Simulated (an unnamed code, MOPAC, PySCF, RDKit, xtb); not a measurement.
Noncovalent pair: PH3 (SMILES P) (first 4 atoms) with CH3NO (SMILES NC=O); geometry from B3LYP-D3(BJ)/def2-TZVP, rigid monomers moved along the line of their centres of mass till P1···H9 is 3.10 Å.
(charge 0, multiplicity 1):
```xyz
10

P      0.164     0.565    -0.263
H      1.440     0.926    -0.759
H      0.149    -0.699    -0.899
H     -0.547     1.218    -1.298
N     -0.531     0.648     3.778
C      0.240    -0.214     4.481
O      0.204    -0.369     5.682
H     -1.200     1.219     4.268
H     -0.446     0.721     2.776
H      0.931    -0.781     3.830
```

Counterpoise-corrected where a basis set is named; no monomer relaxation. RDKit's UFF carries no charges.

The state reached by PM6 isn't checked.

Programs: unnamed code (Gaussian orbitals); MOPAC for PM6 (differences of heats of formation); PySCF for the dispersion terms; RDKit for the force fields; xtb for the GFN methods. Each number belongs to the level named beside it.

### Question
One of these levels gives -0.44 kcal/mol for the interaction energy. Which one is it?
(A) UFF
(B) PM6
(C) GFN-FF
(D) PBE-D4/def2-TZVPPD

### Answer
A, UFF. The others give -3.72 (GFN-FF), -1.69 (PM6), -2.73 (PBE-D4/def2-TZVPPD)

The unnamed code is a first-principles code.
